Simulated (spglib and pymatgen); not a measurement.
Space group P2₁/c (No. 14); a = 3.601 Å, b = 9.232 Å, c = 5.676 Å, α = γ = 90.00°, β = 104.60°

```csv
atom,site,symmetry,x,y,z
Ag,4e,1,0.7868,0.1416,0.0492
Ag,2d,-1,0.5000,0.0000,0.5000
O,4e,1,0.5462,0.1910,0.3309
O,4e,1,0.0248,0.9553,0.2265
```

**Question.** Do the factor-group analysis of the Γ-point phonons.

**Answer.** Point group 2/m, 14 atoms in the primitive cell, 42 modes. Γ = 9Ag + 9Bg + 12Au + 12Bu. Acoustic: Au + 2Bu. IR active: 11Au + 10Bu. Raman active: 9Ag + 9Bg. Silent: none. (Labels as in phonopy's character tables, standard setting.)

Coordinates from mp-1605 of the Materials Project (computed, not measured). Analysis: spglib and pymatgen, 0.01 Å.
